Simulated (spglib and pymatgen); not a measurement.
Space group R-3, hexagonal axes (No. 148); a = 9.6044 Å, b = 9.6044 Å, c = 9.1486 Å, α = 90.00°, β = 90.00°, γ = 120.00°

```csv
atom,site,symmetry,x,y,z
Tm,18f,1,0.2934,0.4130,0.0244
W,3a,-3.,0.0000,0.0000,0.0000
O,18f,1,0.1847,0.1496,0.1143
O,18f,1,0.0309,0.2215,0.3989
```

Question: With the formal charges Tm +3, W +6, O -2, give the electrostatic site potentials and the Ewald energy per formula unit.

Answer: Ewald energy -752.23 eV per Tm6WO12 (-72579 kJ/mol). Potentials: Tm (18f) -32.55 V, W (3a) -58.72 V, O (18f at 0.185, 0.150, 0.114) 25.81 V, O (18f at 0.031, 0.222, 0.399) 21.38 V (zero of potential: the cell average). This is the point-charge term alone, without repulsion, polarisation or covalency.

The structure is the DFT-relaxed one (GGA, GGA+U or r2SCAN) of Materials Project entry mp-756123. Analysis: spglib and pymatgen, 0.01 Å.
